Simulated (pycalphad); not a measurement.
Computed with pycalphad from the COST 507 light-alloy database (1999), at 1 atm. The database dates from 1999; later assessments differ in places, in temperatures and in the compounds included. Phase fractions are per mole of atoms. Diffusion is slow at the low end, where real alloys seldom reach equilibrium.

**Question.** Give the equilibrium state of Al-0.22Mg-1.23Cu (at.%) at 377 °C.

**Answer.** fcc, fraction 0.978, with 0.22 Mg, 0.51 Cu at.%; ALCU_THETA, fraction 0.022, with no Mg, 32.9 Cu at.%.

**Question.** Give the equilibrium state of Al-0.22Mg-1.23Cu (at.%) at 102 °C.

**Answer.** fcc, fraction 0.961, with 0.04 Mg, <0.01 Cu at.%; ALCU_THETA, fraction 0.031, with no Mg, 33.3 Cu at.%; SPHASE, fraction 0.007, with 25.0 Mg, 25.0 Cu at.%.

Database names, with the compositions (at.%) that they take in these runs: ALCU_THETA: Al 67 Cu 32; SPHASE: Al 50 Mg 25 Cu 25. An entry "none" or "no" means that the model of the phase leaves that element out.
